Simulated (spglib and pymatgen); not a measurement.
Simulated powder pattern, Fe Kα, λ = 1.93735 Å (kinematic, ideal powder, no thermal factors, no anomalous dispersion; the 14 strongest lines at most, above 1 %, up to 2θ = 90°):

```csv
2θ (°),I/Imax (%)
24.70,11
25.01,8.1
43.48,24
45.77,76
50.64,9.6
50.81,100
51.32,23
52.36,95
57.29,26
57.76,16
64.96,6.1
81.44,27
85.23,24
87.24,35
```

Q: Pick the candidate that matches the pattern.
(A) YN, Fm-3m (No. 225), a = b = c = 4.8967 Å, α = β = γ = 90.00°
(B) YRu2, P6₃/mmc (No. 194), a = b = 5.2306 Å, c = 8.9482 Å, α = β = 90.00°, γ = 120.00°
(C) Y3Ge5, Fdd2 (No. 43), a = 5.7688 Å, b = 17.3692 Å, c = 13.7398 Å, α = β = γ = 90.00°
(D) Y5Ge3, P6₃/mcm (No. 193), a = b = 8.4932 Å, c = 6.4454 Å, α = β = 90.00°, γ = 120.00°

A: B, YRu2, P6₃/mmc (No. 194), a = b = 5.2306 Å, c = 8.9482 Å, α = β = 90.00°, γ = 120.00°

Other candidates: YN, DFT-relaxed, Materials Project mp-2114; Y5Ge3, DFT-relaxed, Materials Project mp-17751; Y3Ge5, DFT-relaxed, Materials Project mp-17118.

Coordinates from mp-568186 of the Materials Project (computed, not measured). By spglib and pymatgen, symprec 0.01 Å.
